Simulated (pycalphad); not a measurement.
An equivalent pycalphad script:

```python
from pycalphad import Database, equilibrium, calculate, variables as v
import numpy as np
db = Database('COST507.tdb')
comps = ['MG', 'ZN', 'VA']
phases = ['HCP_A3', 'HCP_ZN', 'LAVES_C14', 'LIQUID', 'MG2ZN11', 'MG2ZN3', 'MG7ZN3', 'MGZN', 'MGZN2']
eq = equilibrium(db, comps, phases, {v.X('ZN'): 0.0518, v.T: np.arange(1050, 349, -25), v.P: 101325, v.N: 1}, output=['HM', 'SM'])
```

CALPHAD calculation (pycalphad, COST 507 light-alloy database (1999)), 1 atm. These are 1990s assessments: newer ones move some temperatures and phases. Amounts are mole fractions of atoms.

Results at three of the temperatures:

```
T = 875.00 K, P = 101325 Pa, N = 1 mol of atoms
G = -40519 J/mol, H = 22383 J/mol, S = 71.89 J/(mol K)  (SER reference)
chemical potentials (J/mol): Mg -38368, Zn -79897
phase             fraction      x(Mg)      x(Zn)
LIQUID              0.8727     0.9413     0.0587
HCP_A3              0.1273     0.9952     0.0048
```

```
T = 850.00 K, P = 101325 Pa, N = 1 mol of atoms
G = -38776 J/mol, H = 19001 J/mol, S = 67.97 J/(mol K)  (SER reference)
chemical potentials (J/mol): Mg -36837, Zn -74257
phase             fraction      x(Mg)      x(Zn)
LIQUID              0.5590     0.9131     0.0869
HCP_A3              0.4410     0.9926     0.0074
```

```
T = 475.00 K, P = 101325 Pa, N = 1 mol of atoms
G = -17750 J/mol, H = 3818 J/mol, S = 45.41 J/(mol K)  (SER reference)
chemical potentials (J/mol): Mg -16701, Zn -36942
phase             fraction      x(Mg)      x(Zn)
HCP_A3              0.9217     0.9880     0.0120
MGZN                0.0783     0.4800     0.5200
```

Changes of the phase set, refined by bisection:

```csv
T (K),phases above,phases below
880.9,LIQUID,HCP_A3 + LIQUID
614.2,HCP_A3 + LIQUID,HCP_A3 + MG7ZN3
594 ± 6,HCP_A3 + MG7ZN3,HCP_A3 + MGZN
```

Database names, with the compositions (at.%) that they take in these runs: MG7ZN3: Mg 72 Zn 28; MGZN: Zn 52 Mg 48. HCP_A3 is hcp.
